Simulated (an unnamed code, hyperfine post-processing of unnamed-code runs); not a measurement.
# From spin density to shift: 13C in LiMnPCO7

A spin-polarised calculation (DFT, PBEsol+U, plane-wave PAW, default files (PAW set soft_2), collinear spin, scalar-relativistic; the unnamed code) with all Mn moments parallel (S = 1.5 each) puts a spin density ρ↑ − ρ↓ of 0.1478 e/Å³, counted along the moments, at one C nucleus (1 Mn through links of 92° (2)). Take g = 2, spin-only moments and Θ = 0 K (a pure Curie law); γ/2π of 13C is 10.7084 MHz/T.

**Task.** Find the contact field, the hyperfine constant and the contact shift at 320 K and 400 K, supposing that the crystal is a paramagnet with these local moments at both.

1. A spin density ρ_s carries a moment density μB ρ_s, and the contact field is B_c = (2μ₀/3) μB ρ_s. For 1 e/Å³ that is 7.769 T, so B_c = 1.148 T.

2. With H = A S·I summed over the ions, A = γB_c/(2πS) = 10.7084 × 1.148 / 1.5 = 8.20 MHz.

3. In a field B0 the paramagnet reaches only a fraction of saturation, M/M_sat = g μB (S + 1) B0 / [3 k_B (T − Θ)]. At 320 K this is 3.4985e-03 per tesla, or 3.29 % at 9.4 T.

4. The shift is that fraction of B_c over B0, so B0 drops out: δ = 1.148 × 3.4985e-03 × 10⁶ = 4020 ppm at 320 K.

5. At 400 K it scales by (320 − Θ)/(400 − Θ) = 0.800, to 3210 ppm.

6. The sign says that the spin at the nucleus is parallel to the Mn moments, as where half-filled orbitals delocalise onto the site. Over this level and the 2 others of the session's ladder with the same moment and an open gap (any hybrids aside), the field runs from 1.10 to 1.22 T. Orbital and pseudocontact parts are not included.

Measured cost of this study's runs, whether or not they are used above (unnamed code, LiMnPCO7, 22 atoms), all on 4 threads of AMD EPYC 9R45 (Zen 5), shared host:

| run | level | k-mesh | cutoff | runs | wall time |
| --- | --- | --- | --- | --- | --- |
| relaxation of atoms and fields at the nuclei | PBEsol+U, spin-polarised | 4×3×3 | 420 eV | 1 | 60 s |
| SCF and fields at the nuclei | PBEsol+U, spin-polarised | 5×4×3 | 420 eV | 3 | 13 to 22 s each |
| SCF and fields at the nuclei | r2SCAN, spin-polarised | 5×4×3 | 500 eV | 1 | 29 s |
| SCF and fields at the nuclei (altered settings) | PBEsol+U, spin-polarised | 1×1×1 | 420 eV | 1 | 2.3 s |

[Hosts, paths, dates, database ids (printed as entryN), source tags and the programs' standing remarks are cut or masked in the printed files.]
